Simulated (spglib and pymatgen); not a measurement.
## Ti₂Cd structure problem

An unreduced description of a crystal follows.

```
Ti2Cd
1.0
   -1.42388    -1.42388     6.73752
    2.84776     0.00000     0.00000
    1.42388     1.42388     6.73752
Cd Ti
1 2
Direct
  0.99486   0.90713   0.68308
  0.67225   0.90713   0.36047
  0.31747   0.90713   0.00569
```

Problem. What is the symmetry of this crystal? Give space group, standard cell and sites.

Solution. Tetragonal, point group 4/mmm, Pearson symbol tI6; the primitive cell holds 3 atoms. Sites, in one of the equivalent choices of origin:

Space group I4/mmm (No. 139); a = 2.848 Å, b = 2.848 Å, c = 13.475 Å, α = 90.00°, β = 90.00°, γ = 90.00°

| atom | site | symmetry | x | y | z |
|---|---|---|---|---|---|
| Ti | 4e | 4mm | 0.0000 | 0.0000 | 0.3226 |
| Cd | 2a | 4/mmm | 0.0000 | 0.0000 | 0.0000 |

The structure is the DFT-relaxed one (GGA, GGA+U or r2SCAN) of Materials Project entry mp-30501. Analysis: spglib and pymatgen, 0.01 Å.
